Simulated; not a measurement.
Some atoms of an NVE trajectory of composition Si15Sb, cell Si60Sb4, brought to this temperature after a much hotter stage [in the run: it was liquid; mean temperature 1868 K (target 1800 K); density 2.77 g/cm³]; time step 2.0 fs, velocity Verlet. The numbers are results of PBE (plane waves, norm-conserving potentials), not measurements. On the run's last frame a denser k-mesh moved the forces by 0.101 eV/Å rms, the static pressure by 0.16 GPa and the free energy by 10 meV/atom, which is about how far such values are converged.

```
atom  mass (u)                  x y z (Å)                       v (Å/fs)                 F (eV/Å)
----  --------  -------------------------  -----------------------------  -----------------------
Si18    28.085  5.70757 -8.42830 -3.23257   -0.001957 -0.008748 0.015603   -0.8736 -0.2932 0.0595
Si32    28.085  9.98660 -11.40557 8.14251  -0.004794 -0.002900 -0.010495  -0.0764 -0.0030 -0.3016
Si34    28.085   6.49259 0.19698 14.79161  -0.002773 -0.014679 -0.006730    0.3811 1.0270 -0.2314
Si35    28.085  13.84615 -1.97837 9.44761    -0.000792 0.005012 0.007207   0.3059 -0.2974 -0.7748
Si38    28.085   4.79877 -2.56899 1.62666    -0.017740 0.008219 0.002023  -0.4361 -0.3075 -0.8503
Si50    28.085   0.47037 -4.13767 0.64044     0.010301 0.003926 0.002365   -0.1165 0.6222 -0.0310
```

Question: Give their positions one step later.

Answer: x' = x + vΔt + FΔt²/(2m), with 1 eV/(Å·u) = 0.0096485 Å/fs².
| atom | x' y' z' (Å) |
|---|---|
| Si18 | 5.70305 -8.44599 -3.20132 |
| Si32 | 9.97695 -11.41137 8.12131 |
| Si34 | 6.48730 0.16833 14.77799 |
| Si35 | 13.84477 -1.96855 9.46150 |
| Si38 | 4.76299 -2.55276 1.63013 |
| Si50 | 0.49089 -4.12939 0.64515 |
